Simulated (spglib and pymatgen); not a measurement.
Space group P2₁/c (No. 14); a = 6.0751 Å, b = 10.2921 Å, c = 5.8416 Å, α = 90.00°, β = 112.68°, γ = 90.00°

```
atom  site  symmetry       x       y       z
----  ----  --------  ------  ------  ------
Na      4e         1  0.2437  0.0181  0.2530
B       4e         1  0.7245  0.0913  0.2741
H       4e         1  0.3843  0.4071  0.3546
H       4e         1  0.8652  0.1925  0.0712
H       4e         1  0.0277  0.3796  0.0790
H       4e         1  0.5042  0.2514  0.1482
O       4e         1  0.3288  0.4527  0.1940
O       4e         1  0.8580  0.0999  0.1134
O       4e         1  0.8591  0.3547  0.0233
O       4e         1  0.4899  0.1588  0.1651
```

Expand the sites to the full conventional cell.

40 atoms, in fractional coordinates:

| atom | x | y | z |
|---|---|---|---|
| Na | 0.2437 | 0.0181 | 0.2530 |
| Na | 0.2437 | 0.4819 | 0.7530 |
| Na | 0.7563 | 0.5181 | 0.2470 |
| Na | 0.7563 | 0.9819 | 0.7470 |
| B | 0.2755 | 0.5913 | 0.2259 |
| B | 0.2755 | 0.9087 | 0.7259 |
| B | 0.7245 | 0.0913 | 0.2741 |
| B | 0.7245 | 0.4087 | 0.7741 |
| H | 0.3843 | 0.0929 | 0.8546 |
| H | 0.3843 | 0.4071 | 0.3546 |
| H | 0.6157 | 0.5929 | 0.6454 |
| H | 0.6157 | 0.9071 | 0.1454 |
| H | 0.1348 | 0.6925 | 0.4288 |
| H | 0.1348 | 0.8075 | 0.9288 |
| H | 0.8652 | 0.1925 | 0.0712 |
| H | 0.8652 | 0.3075 | 0.5712 |
| H | 0.0277 | 0.1204 | 0.5790 |
| H | 0.0277 | 0.3796 | 0.0790 |
| H | 0.9723 | 0.6204 | 0.9210 |
| H | 0.9723 | 0.8796 | 0.4210 |
| H | 0.4958 | 0.7486 | 0.8518 |
| H | 0.4958 | 0.7514 | 0.3518 |
| H | 0.5042 | 0.2486 | 0.6482 |
| H | 0.5042 | 0.2514 | 0.1482 |
| O | 0.3288 | 0.0473 | 0.6940 |
| O | 0.3288 | 0.4527 | 0.1940 |
| O | 0.6712 | 0.5473 | 0.8060 |
| O | 0.6712 | 0.9527 | 0.3060 |
| O | 0.1420 | 0.5999 | 0.3866 |
| O | 0.1420 | 0.9001 | 0.8866 |
| O | 0.8580 | 0.0999 | 0.1134 |
| O | 0.8580 | 0.4001 | 0.6134 |
| O | 0.1409 | 0.6453 | 0.9767 |
| O | 0.1409 | 0.8547 | 0.4767 |
| O | 0.8591 | 0.1453 | 0.5233 |
| O | 0.8591 | 0.3547 | 0.0233 |
| O | 0.4899 | 0.1588 | 0.1651 |
| O | 0.4899 | 0.3412 | 0.6651 |
| O | 0.5101 | 0.6588 | 0.3349 |
| O | 0.5101 | 0.8412 | 0.8349 |

Coordinates from mp-707419 of the Materials Project (computed, not measured). (spglib and pymatgen; tolerance 0.01 Å.)
